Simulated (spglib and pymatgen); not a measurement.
Simulated powder pattern, Cu Kα, λ = 1.54184 Å (kinematic, ideal powder, no thermal factors, no anomalous dispersion; the 14 strongest lines at most, above 1 %, up to 2θ = 90°):

| 2θ (°) | I/Imax (%) |
|---|---|
| 12.59 | 9.0 |
| 14.39 | 18 |
| 20.04 | 24 |
| 20.75 | 31 |
| 24.04 | 100 |
| 29.00 | 26 |
| 32.06 | 43 |
| 32.20 | 16 |
| 36.35 | 14 |
| 46.14 | 13 |
| 49.24 | 14 |
| 52.75 | 7.7 |
| 55.72 | 6.8 |
| 56.91 | 13 |

### Question
Pick the candidate that matches the pattern.
(A) SrTi(PO4)2, C2/m (No. 12), a = 8.1581 Å, b = 5.2687 Å, c = 7.4558 Å, α = γ = 90.00°, β = 93.23°
(B) TiNb(PO4)3, R3c, hexagonal axes (No. 161), a = b = 8.7335 Å, c = 22.1806 Å, α = β = 90.00°, γ = 120.00°
(C) LiTiPO5, P-1 (No. 2), a = 6.8812 Å, b = 7.1055 Å, c = 7.8574 Å, α = 90.63°, β = 91.41°, γ = 116.91°
(D) CaTi4(PO4)6, R-3, hexagonal axes (No. 148), a = b = 8.5618 Å, c = 22.1009 Å, α = β = 90.00°, γ = 120.00°

### Answer
D, CaTi4(PO4)6, R-3, hexagonal axes (No. 148), a = b = 8.5618 Å, c = 22.1009 Å, α = β = 90.00°, γ = 120.00°

Other candidates: SrTi(PO4)2, DFT-relaxed, Materials Project mp-1208614; LiTiPO5, DFT-relaxed, Materials Project mp-559441; TiNb(PO4)3, DFT-relaxed, Materials Project mp-1216943.

Structure: Materials Project mp-16831, relaxed with DFT. By spglib and pymatgen, symprec 0.01 Å.
